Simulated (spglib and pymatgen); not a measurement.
Space group Fm-3m (No. 225); a = b = c = 10.936 Å, α = β = γ = 90.00°

```csv
atom,site,symmetry,x,y,z
Cs,8c,-43m,0.2500,0.2500,0.2500
Na,4b,m-3m,0.5000,0.5000,0.5000
Tb,4a,m-3m,0.0000,0.0000,0.0000
Cl,24e,4m.m,0.0000,0.0000,0.2429
```

Which reflections appear in the electron diffraction pattern down [112]?

one of each Friedel pair, out to 0.54 1/Å (kinematic intensities, thin crystal, no double diffraction; above 0.5 % of the strongest):

```json
[
 {"hkl": "1 1 -1", "g (1/Å)": "0.158", "d (Å)": "6.314", "I (%)": "9.1"},
 {"hkl": "2 -2 0", "g (1/Å)": "0.259", "d (Å)": "3.866", "I (%)": "48"},
 {"hkl": "3 -1 -1", "g (1/Å)": "0.303", "d (Å)": "3.297", "I (%)": "3.3"},
 {"hkl": "1 -3 1", "g (1/Å)": "0.303", "d (Å)": "3.297", "I (%)": "3.3"},
 {"hkl": "2 2 -2", "g (1/Å)": "0.317", "d (Å)": "3.157", "I (%)": "75"},
 {"hkl": "3 3 -3", "g (1/Å)": "0.475", "d (Å)": "2.105", "I (%)": "0.6"},
 {"hkl": "4 -4 0", "g (1/Å)": "0.517", "d (Å)": "1.933", "I (%)": "100"},
 {"hkl": "5 1 -3", "g (1/Å)": "0.541", "d (Å)": "1.848", "I (%)": "2.1"},
 {"hkl": "5 -3 -1", "g (1/Å)": "0.541", "d (Å)": "1.848", "I (%)": "2.1"},
 {"hkl": "3 -5 1", "g (1/Å)": "0.541", "d (Å)": "1.848", "I (%)": "2.1"},
 {"hkl": "1 5 -3", "g (1/Å)": "0.541", "d (Å)": "1.848", "I (%)": "2.1"}
]
```

Structure: Materials Project mp-568670, relaxed with DFT. By spglib and pymatgen, symprec 0.01 Å.
